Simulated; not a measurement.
Output of an unnamed-code run (abridged):

```
WARN dft: RAYON_NUM_THREADS=1 ignored (pool sized by the plan → 1); use --threads N
Pseudopotentials: kind: paw
Pseudopotential: Ru, paw, valence charge 16
Pseudopotential: V, paw, valence charge 13
Crystal: 8 atoms, lattice volume = 104.762 Å³
Basis set: ecut = 420 eV, 2103 PW (Γ), exchange–correlation on 64×64×64 points (8 copies of the dense FFT grid, shifted against one another)
Bands: 76, of which v1, the nominal top of the filled ones, is band 61 counted from 1 (60 counted from 0)
Symmetry: 48 space group operations
Space group: Pm-3n (ITA 223), of the structure as read, at distance tolerance 4.7e-5 Å
Magnetic group: BNS 223.104 (UNI 1606), of the structure as read, at distance tolerance 4.7e-5 Å
k-points: 10 of 125
Initial density: superposition of atomic densities (chi_scale 0.1, normalization cell, long waves kept (reshape's long-wave potential 0.00 eV rms))
Starting moments: Σ|m| = 4 μB on 2 of 8 sites
Initial wavefunctions: pseudopotential atomic-orbital guess
Eigensolver: davidson
Functional: x = pbe(κ = 0.804, μ = 0.2195149727645171), c = pbe(β = 0.06672455060314922)
SCF iter   1: F=—  HF=-41100.761617 eV  |F-HF|=—  |Δ(HF+E_count)|=         —  Δρ=1.11e-1 (↑8.77e-2 ↓1.11e-1)  dr2=3.33e1  dr2_m=3.78e0  M=0.432 μB ∫|m|=0.863 μB  β_m=0.30  ethr=3.10e-3  ⟨swp⟩=5.0  Hψ=4513  notcnv=0
Mixer restart at iter 1: flushing history
all-band conjugate gradients solve this SCF's bands
preconditioner: auto → Kerker (q_TF=auto, 2.798 Å⁻¹)
spin=Collinear: Kerker preconditioning applied to the charge; magnetization (m = ρ↑ − ρ↓) channel mixes plain (no charge-response kernel on spin).
SCF iter   2: F=—  HF=-41097.926004 eV  |F-HF|=—  |Δ(HF+E_count)|=    2.84e0  Δρ=7.14e-2 (↑6.01e-2 ↓7.14e-2)  dr2=1.32e1  dr2_m=1.92e0  M=0.404 μB ∫|m|=0.808 μB  β_m=0.56  ethr=3.10e-3  ⟨swp⟩=2.2  Hψ=2654  notcnv=0
SCF iter   3: F=—  HF=-41095.241757 eV  |F-HF|=—  |Δ(HF+E_count)|=    2.68e0  Δρ=1.67e-2 (↑1.67e-2 ↓1.25e-2)  dr2=1.98e-1  dr2_m=1.15e-1  M=0.164 μB ∫|m|=0.440 μB  β_m=0.78  ethr=3.10e-3  ⟨swp⟩=3.0  Hψ=3043  notcnv=0
SCF iter   4: F=—  HF=-41095.325898 eV  |F-HF|=—  |Δ(HF+E_count)|=   8.41e-2  Δρ=5.36e-3 (↑5.36e-3 ↓1.98e-3)  dr2=4.83e-2  dr2_m=4.05e-3  M=0.007 μB ∫|m|=0.162 μB  β_m=0.77  ethr=1.63e-4  ⟨swp⟩=2.0  Hψ=3280  notcnv=0
SCF iter   5: F=—  HF=-41095.328039 eV  |F-HF|=—  |Δ(HF+E_count)|=   2.14e-3  Δρ=1.71e-3 (↑1.03e-3 ↓1.71e-3)  dr2=3.39e-3  dr2_m=3.43e-4  M=-0.015 μB ∫|m|=0.088 μB  β_m=0.84  ethr=3.96e-5  ⟨swp⟩=2.0  Hψ=2914  notcnv=0
SCF iter   6: F=—  HF=-41095.329226 eV  |F-HF|=—  |Δ(HF+E_count)|=   1.19e-3  Δρ=8.31e-4 (↑4.17e-4 ↓8.31e-4)  dr2=2.41e-4  dr2_m=3.12e-4  M=-0.013 μB ∫|m|=0.057 μB  β_m=0.92  ethr=2.78e-6  ⟨swp⟩=2.4  Hψ=2883  notcnv=0
SCF iter   7: F=—  HF=-41095.329395 eV  |F-HF|=—  |Δ(HF+E_count)|=   1.69e-4  Δρ=3.26e-4 (↑1.19e-4 ↓3.26e-4)  dr2=2.21e-4  dr2_m=1.68e-5  M=-0.010 μB ∫|m|=0.022 μB  β_m=0.96  ethr=1.98e-7  ⟨swp⟩=2.0  Hψ=2280  notcnv=0
SCF iter   8: F=—  HF=-41095.329404 eV  |F-HF|=—  |Δ(HF+E_count)|=   9.62e-6  Δρ=1.31e-4 (↑1.31e-4 ↓4.02e-5)  dr2=1.92e-5  dr2_m=5.28e-6  M=-0.006 μB ∫|m|=0.012 μB  β_m=0.98  ethr=1.81e-7  ⟨swp⟩=2.0  Hψ=2680  notcnv=0
SCF iter   9: F=—  HF=-41095.328992 eV  |F-HF|=—  |Δ(HF+E_count)|=   4.12e-4  Δρ=4.71e-5 (↑4.71e-5 ↓2.56e-5)  dr2=4.83e-6  dr2_m=5.77e-7  M=-0.003 μB ∫|m|=0.004 μB  β_m=0.99  ethr=1.57e-8  ⟨swp⟩=2.0  Hψ=2455  notcnv=0
SCF iter  10: F=—  HF=-41095.328992 eV  |F-HF|=—  |Δ(HF+E_count)|=   4.62e-7  Δρ=1.28e-5 (↑1.20e-5 ↓1.28e-5)  dr2=5.41e-7  dr2_m=4.73e-8  M=-0.001 μB ∫|m|=0.001 μB  β_m=0.99  ethr=3.96e-9  ⟨swp⟩=2.0  Hψ=2278  notcnv=0
SCF iter  11: F=—  HF=-41095.328993 eV  |F-HF|=—  |Δ(HF+E_count)|=   5.54e-8  Δρ=4.05e-6 (↑4.05e-6 ↓3.66e-6)  dr2=4.87e-8  dr2_m=5.13e-9  M=-0.000 μB ∫|m|=0.000 μB  β_m=1.00  ethr=4.43e-10  ⟨swp⟩=2.0  Hψ=1853  notcnv=0
SCF iter  12: F=—  HF=-41095.328993 eV  |F-HF|=—  |Δ(HF+E_count)|=   3.97e-9  Δρ=6.15e-7 (↑6.15e-7 ↓4.67e-7)  dr2=2.48e-10  dr2_m=1.43e-10  M=-0.000 μB ∫|m|=0.000 μB  β_m=1.00  ethr=3.99e-11  ⟨swp⟩=2.0  Hψ=2320  notcnv=0
SCF iter  13: F=-41095.328993 eV  HF=-41095.328993 eV  |F-HF|=7.28e-12  |Δ(HF+E_count)|=  4.37e-11  Δρ=6.84e-8 (↑6.31e-8 ↓6.84e-8)  dr2=9.25e-12  dr2_m=1.57e-12  M=-0.000 μB ∫|m|=0.000 μB  ethr=1.00e-12  ⟨swp⟩=1.2  Hψ=4346  notcnv=0
SCF 1 converged in 13 iterations: F = -41095.328993 eV  dr2 = 9.25e-12
WARN: the starting moments were not kept: the SCF closed with an absolute magnetisation of 5.2e-6 μB, where they sum to 4 μB in size (2 sites) …
SCF converged after 13 iterations
Magnetization: -0.0000 μB (61.0000 up, 61.0000 down)
Absolute magnetization: 0.0000 μB (∫|ρ↑−ρ↓|, with the PAW one-centre terms)
Spin contamination: 0.0000 ħ² per cell (⟨S²⟩ above its minimum at these occupations)
Per-site moments (μB) at R_I (Å): [(-6.350302878336111e-7, 0.972289725), (-6.35030287752214e-7, 0.972289725), (-6.350302878068531e-7, 0.972289725), (-6.350302879661144e-7, 0.972289725), (-6.350302877352568e-7, 0.972289725), (-6.350302876181081e-7, [...]
Free energy (F): -41095.328993 eV
Harris-Foulkes:  -41095.328993 eV  (|F-HF|=7.28e-12)
Internal energy: -41094.989039 eV  (E = F + TS)
E sigma→0 (E₀):  -41095.159016 eV
Entropy (-TS):   -0.339954 eV (-42.494 meV/atom)
Fermi energy:    22.827705 eV
--- Per-component energies (eV) ---
  E_band       = -531.239580
  E_kinetic    = 3777.981649
  E_local      = -9230.999901  (includes V_loc(G=0)·N_el)
  E_nonlocal   = 1971.630176
  E_hartree    = 3226.468321
  E_xc         = -1410.372868
  E_vxc        = -1774.460257  (∫ρ·V_xc dr)
  E_paw        = -22992.093388  (= ΣΔE_a)
  E_vpaw       = -1728.327220  (= ΣTr[D̂ρ^β])
  E_aug_tail   = -0.000715  (compensation charges beyond the density's cutoff)
  E_ewald      = -16437.602313
  E_smearing   = -0.339954  (= −TS)
  E_closure    = 0.000000  (closes the sum)
  Σ components = -41095.328993   (vs F -41095.328993, Δ=0.00e0)
--- Forces (eV/Å), atoms counted from 1 ---
  atom   1  Ru     0.00000000    -0.00000000     0.00000000
   [... zero for the other atoms too ...]
  max |Σ_I F_I| component: 1.89e-17 eV/Å
--- Stress (GPa, compression-positive) ---
       22.431008      -0.000000       0.000000
       -0.000000      22.431008       0.000000
        0.000000       0.000000      22.431008
  P = ⅓ Tr σ = 22.4310 GPa (224.310 kbar)
  The stress holds the Pulay correction. Without it, at fixed plane waves, as pw.x and ABINIT print it: P = 22.3396 GPa
--- Band table (eV; the first three rows and the last of 20) ---
  k-point 0 ↑: bands = ["-50.2493", "-50.1772", "-50.1772", "-49.9398", "-49.9398", "-49.9398", "-41.3542", "-41.3518", "-21.1773", "-21.1773", "-21.0330", "-20.3332", "-20.3332", "-20.3332", "-19.9789", "-19.9789", "-19.9789", "-19.9734", [...]
  k-point 1 ↑: bands = ["-50.2378", "-50.1823", "-50.1596", "-49.9648", "-49.9398", "-49.9398", "-41.3542", "-41.3522", "-21.1729", "-21.1231", "-20.9439", "-20.3270", "-20.3270", "-20.2903", "-20.0265", "-20.0265", "-20.0037", "-19.9637", [...]
  k-point 2 ↑: bands = ["-50.2159", "-50.1962", "-50.1049", "-50.0290", "-49.9398", "-49.9398", "-41.3539", "-41.3532", "-21.1574", "-21.1319", "-20.5461", "-20.3176", "-20.3176", "-20.1862", "-20.0836", "-20.0494", "-20.0494", "-20.0013", [...]
  k-point 9 ↓: bands = ["-50.1219", "-50.1078", "-50.1078", "-50.0335", "-50.0335", "-50.0262", "-41.3548", "-41.3547", "-20.5887", "-20.5887", "-20.5626", "-20.2270", "-20.2197", "-20.1557", "-20.1557", "-20.0899", "-20.0333", "-20.0029", [...]
```

The structure:

```
CELL_PARAMETERS angstrom
      4.71413     0.00000     0.00000
      0.00000     4.71413     0.00000
      0.00000     0.00000     4.71413
ATOMIC_POSITIONS crystal
  Ru 0.25000 0.00000 0.50000
  Ru 0.75000 0.00000 0.50000
  Ru 0.00000 0.50000 0.25000
  Ru 0.00000 0.50000 0.75000
  Ru 0.50000 0.25000 0.00000
  Ru 0.50000 0.75000 0.00000
  V  0.00000 0.00000 0.00000
  V  0.50000 0.50000 0.50000
```
Moments meant for the start (each program seeds them in its own way; μB, in the order of the atoms Ru Ru Ru Ru Ru Ru V V): 0.0 0.0 0.0 0.0 0.0 0.0 2.0 2.0.

Q: Write an input that gives this output.

A: Other spellings and defaults could give the same log, and not every line can be read from it. The input that was run (DFT, PBE, plane waves, default PAW files):

Input for the unnamed code:
```yaml
crystal:
  lattice:
    - [4.714132, 0.000000, 0.000000]
    - [0.000000, 4.714132, 0.000000]
    - [0.000000, 0.000000, 4.714132]
  atoms:
    - { symbol: Ru, position: [0.250000, 0.000000, 0.500000] }
    - { symbol: Ru, position: [0.750000, 0.000000, 0.500000] }
    - { symbol: Ru, position: [0.000000, 0.500000, 0.250000] }
    - { symbol: Ru, position: [0.000000, 0.500000, 0.750000] }
    - { symbol: Ru, position: [0.500000, 0.250000, 0.000000] }
    - { symbol: Ru, position: [0.500000, 0.750000, 0.000000] }
    - { symbol: V, position: [0.000000, 0.000000, 0.000000], spin: 2.0 }
    - { symbol: V, position: [0.500000, 0.500000, 0.500000], spin: 2.0 }
basis:
  ecutwfc: 420.0
kpoints:
  mp_grid:
    grid: [5, 5, 5]
hamiltonian:
  xc: pbe
  pseudopotentials:
    kind: paw
magnetization:
  spin_polarized: true
scf:
  occupations:
    method: fermi_dirac
    width: 0.1
output:
  forces: true
  eigenvalues: true
  stress: true
```

The starting cell was generated: these elements placed on a structure prototype, without a prior relaxation; it need not be a known phase or ordering of this composition. The starting moments vanished: the run ended non-magnetic, which need not be the lowest state. The program warned that a starting moment was not kept. With a pressure of about 22 GPa the cell is away from its equilibrium volume at this level. The unnamed code's pressure includes its estimate of the finite-basis (Pulay) stress.

The unnamed code is a first-principles code.
